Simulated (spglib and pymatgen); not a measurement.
RbLiSO$_{4}$: a form to analyse

This cell was written in a non-standard basis with a shifted origin.

```yaml
crystal:
  lattice:
    - [-3.20922, -7.75901, 2.24177]
    - [4.07576, -12.43920, -3.52802]
    - [7.81884, 6.47268, -0.09497]
  atoms:
    - { symbol: Li, position: [0.02491, 0.70373, 0.34552] }
    - { symbol: Li, position: [0.51221, 0.52257, 0.01088] }
    - { symbol: Li, position: [0.87143, 0.02257, 0.01088] }
    - { symbol: Li, position: [0.66569, 0.20373, 0.34552] }
    - { symbol: O, position: [0.62944, 0.56302, 0.72309] }
    - { symbol: O, position: [0.80651, 0.70341, 0.34415] }
    - { symbol: O, position: [0.21232, 0.82556, 0.10675] }
    - { symbol: O, position: [0.78004, 0.90074, 0.24965] }
    - { symbol: O, position: [0.32480, 0.40074, 0.24965] }
    - { symbol: O, position: [0.88199, 0.20341, 0.34415] }
    - { symbol: O, position: [0.83457, 0.66378, 0.04666] }
    - { symbol: O, position: [0.75708, 0.32556, 0.10675] }
    - { symbol: O, position: [0.73061, 0.52289, 0.01225] }
    - { symbol: O, position: [0.70255, 0.56252, 0.30974] }
    - { symbol: O, position: [0.65513, 0.02289, 0.01225] }
    - { symbol: O, position: [0.90768, 0.66328, 0.63331] }
    - { symbol: O, position: [0.09772, 0.06302, 0.72309] }
    - { symbol: O, position: [0.43940, 0.16328, 0.63331] }
    - { symbol: O, position: [0.33821, 0.16378, 0.04666] }
    - { symbol: O, position: [0.19891, 0.06252, 0.30974] }
    - { symbol: Rb, position: [0.98920, 0.88385, 0.67514] }
    - { symbol: Rb, position: [0.54792, 0.34245, 0.68126] }
    - { symbol: Rb, position: [0.53672, 0.84245, 0.68126] }
    - { symbol: Rb, position: [0.00040, 0.38385, 0.67514] }
    - { symbol: S, position: [0.06849, 0.18911, 0.34831] }
    - { symbol: S, position: [0.88019, 0.53719, 0.00809] }
    - { symbol: S, position: [0.65693, 0.68911, 0.34831] }
    - { symbol: S, position: [0.46863, 0.03719, 0.00809] }
```

Problem. Reduce this cell to its standard setting and name the space group.

Solution. Monoclinic, point group 2/m, Pearson symbol mP28; the primitive cell holds 28 atoms. Sites, in one of the equivalent choices of origin:

Space group P2₁/c (No. 14); a = 5.2452 Å, b = 8.6906 Å, c = 10.4051 Å, α = γ = 90.00°, β = 119.91°

```
atom  site  symmetry       x       y       z
----  ----  --------  ------  ------  ------
Rb      4e         1  0.0031  0.0056  0.2707
Li      4e         1  0.3327  0.8204  0.0906
S       4e         1  0.3299  0.2058  0.0760
O       4e         1  0.3685  0.2518  0.4494
O       4e         1  0.5715  0.2724  0.2124
O       4e         1  0.3340  0.0377  0.0903
O       4e         1  0.0449  0.2659  0.0501
```

Coordinates from mp-6211 of the Materials Project (computed, not measured). (spglib and pymatgen; tolerance 0.01 Å.)
